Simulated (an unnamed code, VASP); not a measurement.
## GaSiCN (SiC/GaN (110)) in two plane-wave programs

Wanted: the spread between two codes on one cell, functional and k mesh. The structure shown is the end of the VASP relaxation below.

Main program and level: unnamed code; plane waves, with VASP 6.6.1 beside it; single point at LDA.

## (1) The starting structure

The cell holds 24 atoms: 6 Si, 6 C, 6 Ga and 6 N. Its edges and angles: a = 3.063 Å, b = 4.331 Å, c = 18.833 Å, α = 90.0°, β = 90.0°, γ = 90.0°. It derives from SiC and GaN. As first built, before any earlier steps moved the atoms: superlattice of 12 atoms of SiC and 12 of GaN on the SiC lattice. The structure's axis is c.

As a file:

```cif
data_structure
_symmetry_space_group_name_H-M 'P 1'
_symmetry_Int_Tables_number 1
_cell_length_a 3.0628
_cell_length_b 4.3314
_cell_length_c 18.8326
_cell_angle_alpha 90.000
_cell_angle_beta 90.000
_cell_angle_gamma 90.000
_cell_volume 249.84
loop_
_atom_site_label
_atom_site_type_symbol
_atom_site_fract_x
_atom_site_fract_y
_atom_site_fract_z
_atom_site_occupancy
Si1 Si 0.00000 0.99009 0.00035 1
Si2 Si 0.50000 0.48123 0.08177 1
Si3 Si 0.00000 0.98121 0.16215 1
Si4 Si 0.50000 0.48121 0.24444 1
Si5 Si 0.00000 0.98123 0.32482 1
Si6 Si 0.50000 0.49009 0.40624 1
C7 C 0.50000 0.22810 0.00196 1
C8 C 0.00000 0.73068 0.08020 1
C9 C 0.50000 0.23122 0.16320 1
C10 C 0.00000 0.73122 0.24339 1
C11 C 0.50000 0.23068 0.32638 1
C12 C 0.00000 0.72810 0.40463 1
Ga13 Ga 0.00000 0.00164 0.48768 1
Ga14 Ga 0.50000 0.51515 0.57413 1
Ga15 Ga 0.00000 0.01502 0.66084 1
Ga16 Ga 0.50000 0.51502 0.74575 1
Ga17 Ga 0.00000 0.01515 0.83246 1
Ga18 Ga 0.50000 0.50164 0.91891 1
N19 N 0.50000 0.27542 0.48708 1
N20 N 0.00000 0.77540 0.57550 1
N21 N 0.50000 0.27483 0.65985 1
N22 N 0.00000 0.77483 0.74674 1
N23 N 0.50000 0.27540 0.83108 1
N24 N 0.00000 0.77542 0.91951 1
```

## (2) VASP: relaxation, LDA

This run makes the geometry at which the two programs are then compared.

Lines of VASP's logs that name or quote its potential files are left out.

INCAR

```
SYSTEM = GaSiCN
PREC = Normal
ENCUT = 520
EDIFF = 1E-05
NELM = 120
ISMEAR = 0
SIGMA = 0.05
LREAL = Auto
ALGO = Fast
GGA = CA
NBANDS = 102
LASPH = .TRUE.
LORBIT = 11
LWAVE = .FALSE.
LCHARG = .FALSE.
KPAR = 4
NCORE = 2
IBRION = 2
NSW = 60
ISIF = 2
EDIFFG = -0.03
POTIM = 0.4
MAXMIX = 40
ISYM = 2
```

POSCAR

```
GaSiCN
1.0
    3.0628407650      0.0000000000      0.0000000000
    0.0000000000      4.3314385940      0.0000000000
    0.0000000000      0.0000000000     18.8325587530
Si C Ga N
6 6 6 6
Direct
    0.0000000000      0.0000000000      0.0000000000
    0.5000000000      0.5000000000      0.0813177010
    0.0000000000      0.0000000000      0.1626354020
    0.5000000000      0.5000000000      0.2439531030
    0.0000000000      0.0000000000      0.3252708040
    0.5000000000      0.5000000000      0.4065885050
    0.5000000000      0.2500000000      0.0000000000
    0.0000000000      0.7500000000      0.0813177010
    0.5000000000      0.2500000000      0.1626354020
    0.0000000000      0.7500000000      0.2439531030
    0.5000000000      0.2500000000      0.3252708040
    0.0000000000      0.7500000000      0.4065885050
    0.0000000000      0.9954901060      0.4897551920
    0.5000000000      0.4954901060      0.5751708160
    0.0000000000      0.9954901060      0.6605864410
    0.5000000000      0.4954901060      0.7460020650
    0.0000000000      0.9954901060      0.8314176890
    0.5000000000      0.4954901060      0.9168333130
    0.5000000000      0.2545098940      0.4897551920
    0.0000000000      0.7545098940      0.5751708160
    0.5000000000      0.2545098940      0.6605864410
    0.0000000000      0.7545098940      0.7460020650
    0.5000000000      0.2545098940      0.8314176890
    0.0000000000      0.7545098940      0.9168333130
```

KPOINTS

```
Automatic mesh
0
Gamma
7 5 1
0 0 0
```

PAW data sets: Si, C, Ga_d and N (LDA family, release 64).

The run is started by

```console
> mpirun -np 8 vasp_std
```

Numbers of over 12 decimals in the logs are rounded to 6 here.

The log of the run:

```text
[banner, memory and clock lines left out]
running    8 mpi-ranks, on    1 nodes
 distrk:  each k-point on    2 cores,    4 groups
 distr:  one band on    2 cores,    1 groups

 POSCAR found type information on POSCAR SiC GaN
 POSCAR found :  4 types and      24 ions
 LDA part: xc-table for (Slater(with rela. corr.)+CA(PZ))
 , standard interpolation
 POSCAR, INCAR and KPOINTS ok, starting setup
 FFT: planning ... GRIDC
 FFT: planning ... GRID_SOFT
 FFT: planning ... GRID
 WAVECAR not read
 entering main loop
       N       E                     dE             d eps       ncg     rms          rms(c)
DAV:   1     0.199822118828E+04    0.19982E+04   -0.62150E+04  2916   0.235E+03
DAV:   2     0.339910684407E+03   -0.16583E+04   -0.15206E+04  2472   0.725E+02
DAV:   3    -0.154070765498E+03   -0.49398E+03   -0.46027E+03  3000   0.244E+02
DAV:   4    -0.204827243931E+03   -0.50756E+02   -0.49814E+02  2978   0.839E+01
DAV:   5    -0.208464461717E+03   -0.36372E+01   -0.36199E+01  3816   0.225E+01    0.294E+01
RMM:   6    -0.182937433086E+03    0.25527E+02   -0.70395E+01  2968   0.204E+01    0.118E+01
RMM:   7    -0.183364970779E+03   -0.42754E+00   -0.22955E+01  3261   0.116E+01    0.659E+00
RMM:   8    -0.183042788959E+03    0.32218E+00   -0.18119E+00  3358   0.499E+00    0.202E+00
RMM:   9    -0.183035082048E+03    0.77069E-02   -0.46860E-01  3371   0.228E+00    0.769E-01
RMM:  10    -0.183038285939E+03   -0.32039E-02   -0.26227E-01  3332   0.131E+00    0.469E-01
RMM:  11    -0.183036820583E+03    0.14654E-02   -0.41018E-02  3470   0.753E-01    0.294E-01
RMM:  12    -0.183036880985E+03   -0.60403E-04   -0.22458E-02  3065   0.412E-01    0.184E-01
RMM:  13    -0.183036232030E+03    0.64896E-03   -0.39232E-03  3519   0.188E-01    0.622E-02
RMM:  14    -0.183036306697E+03   -0.74667E-04   -0.13628E-03  3149   0.902E-02    0.382E-02
RMM:  15    -0.183036362842E+03   -0.56145E-04   -0.30352E-04  2951   0.574E-02    0.359E-02
RMM:  16    -0.183036346286E+03    0.16556E-04   -0.29761E-04  2707   0.379E-02    0.590E-03
RMM:  17    -0.183036351800E+03   -0.55137E-05   -0.63027E-05  2377   0.228E-02
   1 F= -.18303635E+03 E0= -.18303635E+03  d E =-.183036E+03
[... from here on, the cycles between the ionic steps are left out ...]
   2 F= -.18331897E+03 E0= -.18331897E+03  d E =-.282621E+00
   3 F= -.18332641E+03 E0= -.18332641E+03  d E =-.290059E+00
  14 F= -.18346900E+03 E0= -.18346900E+03  d E =-.129733E-01
  15 F= -.18347100E+03 E0= -.18347100E+03  d E =-.149740E-01
  16 F= -.18347031E+03 E0= -.18347031E+03  d E =-.142792E-01
  17 F= -.18347146E+03 E0= -.18347146E+03  d E =-.154318E-01
  18 F= -.18347827E+03 E0= -.18347827E+03  d E =-.680891E-02
  19 F= -.18347846E+03 E0= -.18347846E+03  d E =-.700139E-02
  20 F= -.18347981E+03 E0= -.18347981E+03  d E =-.134646E-02
  21 F= -.18348004E+03 E0= -.18348004E+03  d E =-.157355E-02
  22 F= -.18348056E+03 E0= -.18348056E+03  d E =-.521035E-03
  23 F= -.18348058E+03 E0= -.18348058E+03  d E =-.539451E-03
 curvature:  -0.87 expect dE=-0.481E-03 dE for cont linesearch -0.920E-07
 trial: gam= 0.62907 g(F)=  0.551E-03 g(S)=  0.000E+00 ort =-0.110E-04 (trialstep = 0.116E+01)
 search vector abs. value=  0.993E-03
 bond charge predicted
       N       E                     dE             d eps       ncg     rms          rms(c)
DAV:   1    -0.183480766702E+03   -0.19439E-03   -0.11107E-01  2590   0.118E+00    0.539E-02
RMM:   2    -0.183481019243E+03   -0.25254E-03   -0.29398E-03  3280   0.271E-01    0.508E-02
RMM:   3    -0.183481096549E+03   -0.77306E-04   -0.89495E-04  3492   0.111E-01    0.426E-02
RMM:   4    -0.183481090667E+03    0.58821E-05   -0.11364E-04  2922   0.446E-02    0.308E-02
RMM:   5    -0.183481084264E+03    0.64033E-05   -0.35556E-05  2011   0.262E-02
  24 F= -.18348108E+03 E0= -.18348108E+03  d E =-.508902E-03
 trial-energy change:   -0.000509  1 .order   -0.000444   -0.000630   -0.000258
 step:   1.4975(harm=  1.9579)  dis= 0.00243  next Energy=  -183.481124 (dE=-0.548E-03)
 reached required accuracy - stopping structural energy minimisation
```

From OUTCAR (step 2):

```text
ion  position               nearest neighbor table
   1  0.000  0.000  0.000-   8 1.88   7 1.88   7 1.88  24 1.89   2 3.06   2 3.06   2 3.06   2 3.06
                             3 3.06
   2  0.500  0.500  0.081-   9 1.88   7 1.88   8 1.88   8 1.88   3 3.06   3 3.06   3 3.06   3 3.06
                             1 3.06   1 3.06   1 3.06   1 3.06   4 3.06
   3  0.000  0.000  0.163-   8 1.88  10 1.88   9 1.88   9 1.88   2 3.06   2 3.06   2 3.06   2 3.06
                             4 3.06   4 3.06   4 3.06   4 3.06   1 3.06   5 3.06
   4  0.500  0.500  0.244-  11 1.88   9 1.88  10 1.88  10 1.88   5 3.06   5 3.06   5 3.06   5 3.06
                             3 3.06   3 3.06   3 3.06   3 3.06   2 3.06   6 3.06
   5  0.000  0.000  0.325-  10 1.88  12 1.88  11 1.88  11 1.88   4 3.06   4 3.06   4 3.06   4 3.06
                             6 3.06   6 3.06   6 3.06   6 3.06   3 3.06
   6  0.500  0.500  0.407-  11 1.88  12 1.88  12 1.88  19 1.89   5 3.06   5 3.06   5 3.06   5 3.06
                             4 3.06
   7  0.500  0.250  0.000-   2 1.88   1 1.88   1 1.88  18 1.89
   8  0.000  0.750  0.081-   3 1.88   1 1.88   2 1.88   2 1.88
   9  0.500  0.250  0.163-   2 1.88   4 1.88   3 1.88   3 1.88
  10  0.000  0.750  0.244-   5 1.88   3 1.88   4 1.88   4 1.88
  11  0.500  0.250  0.325-   4 1.88   6 1.88   5 1.88   5 1.88
  12  0.000  0.750  0.407-   5 1.88   6 1.88   6 1.88  13 1.89
  13  0.000  0.995  0.490-  12 1.89  19 1.90  19 1.90  20 1.92
  14  0.500  0.495  0.575-  20 1.90  20 1.90  19 1.92  21 1.92
  15  0.000  0.995  0.661-  21 1.90  21 1.90  22 1.92  20 1.92
  16  0.500  0.495  0.746-  22 1.90  22 1.90  23 1.92  21 1.92
  17  0.000  0.995  0.831-  23 1.90  23 1.90  24 1.92  22 1.92
  18  0.500  0.495  0.917-   7 1.89  24 1.90  24 1.90  23 1.92
  19  0.500  0.255  0.490-   6 1.89  13 1.90  13 1.90  14 1.92
  20  0.000  0.755  0.575-  14 1.90  14 1.90  13 1.92  15 1.92
  21  0.500  0.255  0.661-  15 1.90  15 1.90  16 1.92  14 1.92
  22  0.000  0.755  0.746-  16 1.90  16 1.90  17 1.92  15 1.92
  23  0.500  0.255  0.831-  17 1.90  17 1.90  18 1.92  16 1.92
  24  0.000  0.755  0.917-   1 1.89  18 1.90  18 1.90  17 1.92

  LATTYP: Found a simple orthorhombic cell.
 ALAT       =     3.0628407650
 B/A-ratio  =     1.4141899388
 C/A-ratio  =     6.1487227701

 Subroutine GETGRP returns: Found  4 space group operations
 (whereof  2 operations were pure point group operations)

The static configuration has the point symmetry C_1h.
 The point group associated with its full space group is C_2v.

 Found     12 irreducible k-points:

   k-points           NKPTS =     12   k-points in BZ     NKDIM =     12   number of bands    NBANDS=    102

   dimension x,y,z NGX =    18 NGY =   24 NGZ =  108
   dimension x,y,z NGXF=    36 NGYF=   48 NGZF=  216

   ENCUT  =  520.0 eV  38.22 Ry    6.18 a.u.   5.69  8.05 35.02*2*pi/ulx,y,z

   NELECT =     156.0000    total number of electrons

 k-points in reciprocal lattice and weights: Automatic mesh
   0.00000000  0.00000000  0.00000000       0.029
   0.14285714  0.00000000  0.00000000       0.057
   0.28571429  0.00000000  0.00000000       0.057
   0.42857143  0.00000000  0.00000000       0.057
   0.00000000  0.20000000  0.00000000       0.057
   0.14285714  0.20000000  0.00000000       0.114
   0.28571429  0.20000000  0.00000000       0.114
   0.42857143  0.20000000  0.00000000       0.114
   0.00000000  0.40000000  0.00000000       0.057
   0.14285714  0.40000000  0.00000000       0.114
   0.28571429  0.40000000  0.00000000       0.114
   0.42857143  0.40000000  0.00000000       0.114

 average (electrostatic) potential at core
       1 -82.7195       2 -82.5479       3 -82.6180       4 -82.6180       5 -82.5479
       6 -82.7195       7 -49.6454       8 -49.7009       9 -49.6810      10 -49.6810
      11 -49.7009      12 -49.6454      13 -63.0623      14 -63.1604      15 -63.0713
      16 -63.0713      17 -63.1604      18 -63.0623      19 -60.4751      20 -60.3390
      21 -60.3577      22 -60.3577      23 -60.3390      24 -60.4752

 E-fermi :   7.5644

 k-point     1 :       0.0000    0.0000    0.0000
  band No.  band energies     occupation
    ...
     74       6.8737      2.00000
     75       6.8880      2.00000
     76       7.1624      2.00000
     77       7.1674      2.00000
     78       7.3188      2.00000
     79       9.0207      0.00000
     80       9.6789      0.00000
     81      10.1502      0.00000
     82      10.4165      0.00000
     83      11.2738      0.00000
    ...

 k-point     2 :       0.1429    0.0000    0.0000
  band No.  band energies     occupation
    ...
     74       6.1566      2.00000
     75       6.1900      2.00000
     76       6.2605      2.00000
     77       6.7422      2.00000
     78       6.9257      2.00000
     79       9.8711      0.00000
     80      10.3290      0.00000
     81      11.2149      0.00000
     82      11.2764      0.00000
     83      11.5893      0.00000
    ...

 k-point     3 :       0.2857    0.0000    0.0000
  band No.  band energies     occupation
    ...
     74       5.3294      2.00000
     75       5.4222      2.00000
     76       5.5533      2.00000
     77       5.9042      2.00000
     78       6.7703      2.00000
     79      10.5350      0.00000
     80      10.5676      0.00000
     81      11.0112      0.00000
     82      11.1184      0.00000
     83      11.1251      0.00000
    ...

  Total       11.8082174      8.2676194     -1.7070083      0.0000000      0.0000000      0.0000000
  in kB       75.7232094     53.0182203    -10.9466268      0.0000000      0.0000000      0.0000000
  external PRESSURE =      39.2649343 kB  Pullay stress =       0.0000000 kB

  energy-cutoff  :      520.00
  volume of cell :      249.84
      direct lattice vectors                 reciprocal lattice vectors
     3.062840765  0.000000000  0.000000000     0.326494283  0.000000000  0.000000000
     0.000000000  4.331438594  0.000000000     0.000000000  0.230870178  0.000000000
     0.000000000  0.000000000 18.832558753     0.000000000  0.000000000  0.053099529

 POSITION                                       TOTAL-FORCE (eV/Angst)
 -----------------------------------------------------------------------------------
      0.00000      4.28853      0.00656         0.000000     -0.003767     -0.028664
      1.53142      2.08444      1.53990         0.000000     -0.000761     -0.007416
      0.00000      4.25007      3.05362         0.000000     -0.001754      0.013160
      1.53142      2.08435      4.60348         0.000000     -0.001754     -0.013160
      0.00000      4.25016      6.11720         0.000000     -0.000761      0.007416
      1.53142      2.12281      7.65055         0.000000     -0.003767      0.028664
      1.53142      0.98799      0.03691         0.000000     -0.010180     -0.003691
      0.00000      3.16490      1.51044         0.000000     -0.007100     -0.009306
      1.53142      1.00151      3.07343         0.000000      0.005014     -0.005492
      0.00000      3.16723      4.58367         0.000000      0.005014      0.005492
      1.53142      0.99918      6.14666         0.000000     -0.007100      0.009306
      0.00000      3.15371      7.62020         0.000000     -0.010180      0.003691
      0.00000      0.00710      9.18421         0.000000      0.013467      0.006409
      1.53142      2.23136     10.81234         0.000000     -0.001840      0.024630
      0.00000      0.06505     12.44526         0.000000      0.008440      0.001116
      1.53142      2.23077     14.04440         0.000000      0.008440     -0.001116
      0.00000      0.06564     15.67732         0.000000     -0.001840     -0.024630
      1.53142      2.17282     17.30545         0.000000      0.013467     -0.006409
      1.53142      1.19298      9.17297         0.000000      0.004007      0.007659
      0.00000      3.35859     10.83821         0.000000     -0.012234      0.005643
      1.53142      1.19041     12.42671         0.000000      0.006707     -0.006962
      0.00000      3.35613     14.06295         0.000000      0.006707      0.006962
      1.53142      1.19287     15.65145         0.000000     -0.012234     -0.005643
      0.00000      3.35870     17.31669         0.000000      0.004007     -0.007659
 -----------------------------------------------------------------------------------
    total drift:                                0.000000     -0.021211     -0.000409

  FREE ENERGIE OF THE ION-ELECTRON SYSTEM (eV)
  ---------------------------------------------------
  free  energy   TOTEN  =      -183.4810842636 eV

  energy  without entropy=     -183.4810842636  energy(sigma->0) =     -183.48108426

 reached required accuracy - stopping structural energy minimisation

 total charge
# of ion       s       p       d       tot
------------------------------------------
    1        0.711   0.996   0.000   1.707
    2        0.715   1.002   0.000   1.716
    3        0.714   0.994   0.000   1.708
    4        0.714   0.994   0.000   1.708
    5        0.715   1.002   0.000   1.716
    6        0.711   0.996   0.000   1.707
    7        0.831   1.722   0.000   2.554
    8        0.830   1.724   0.000   2.554
    9        0.830   1.727   0.000   2.557
   10        0.830   1.727   0.000   2.557
   11        0.830   1.724   0.000   2.554
   12        0.831   1.722   0.000   2.554
   13        0.828   0.988  10.179  11.994
   14        0.809   0.978  10.212  11.998
   15        0.812   0.993  10.220  12.024
   16        0.812   0.993  10.220  12.024
   17        0.809   0.978  10.212  11.998
   18        0.828   0.988  10.179  11.994
   19        1.210   2.567   0.000   3.777
   20        1.209   2.538   0.000   3.747
   21        1.209   2.536   0.000   3.745
   22        1.209   2.536   0.000   3.745
   23        1.209   2.538   0.000   3.747
   24        1.210   2.567   0.000   3.777
--------------------------------------------------
tot         21.415  37.531  61.220 120.167

[... 3 further parts left out ...]
```

CONTCAR:

```
GaSiCN
   1.00000000000000
     3.0628407649999998    0.0000000000000000    0.0000000000000000
     0.0000000000000000    4.3314385939999998    0.0000000000000000
     0.0000000000000000    0.0000000000000000   18.8325587530000007
  Si              C               Ga              N
     6     6     6     6
Direct
     0.0000000000000000    0.9900926085941287    0.0003481415537414
     0.5000000000000000    0.4812345575253911    0.0817679459040683
     0.0000000000000000    0.9812149763047261    0.1621457807900530
     0.5000000000000000    0.4812149763047260    0.2444427242099489
     0.0000000000000000    0.9812345575253912    0.3248205590959337
     0.5000000000000000    0.4900926085941287    0.4062403634462609
     0.5000000000000000    0.2280974598303171    0.0019597099821458
     0.0000000000000000    0.7306804704104377    0.0802038350529203
     0.5000000000000000    0.2312188236556024    0.1631978936025035
     0.0000000000000000    0.7312188236556025    0.2433906113974985
     0.5000000000000000    0.2306804704104375    0.3263846699470815
     0.0000000000000000    0.7280974598303173    0.4046287950178560
     0.0000000000000000    0.0016387377752877    0.4876774480526350
     0.5000000000000000    0.5151547607569311    0.5741299342349151
     0.0000000000000000    0.0150172050694964    0.6608374280302950
     0.5000000000000000    0.5150172050694962    0.7457510779697035
     0.0000000000000000    0.0151547607569310    0.8324585707650798
     0.5000000000000000    0.5016387377752876    0.9189110569473596
     0.5000000000000000    0.2754228730267524    0.4870801761680341
     0.0000000000000000    0.7753983199430912    0.5755037455436963
     0.5000000000000000    0.2748292071078384    0.6598526293184319
     0.0000000000000000    0.7748292071078388    0.7467358766815666
     0.5000000000000000    0.2753983199430913    0.8310847594562986
     0.0000000000000000    0.7754228730267523    0.9195083288319609
```

The run keeps the 4 symmetry operations of its start, so it cannot find a distortion of lower symmetry.

[end of part 1 of 2]

[Lines on the potential files, build, host, timing and source positions are cut from VASP's logs without a mark.]

[Logs are printed without paths, hosts, clocks, repeated set-up lines and the standing remarks that a program may print on its own settings, such as how far it seeks lower states.]

[Hosts, paths, dates, database ids (printed as entryN), source tags and the programs' standing remarks are cut or masked in the printed files.]
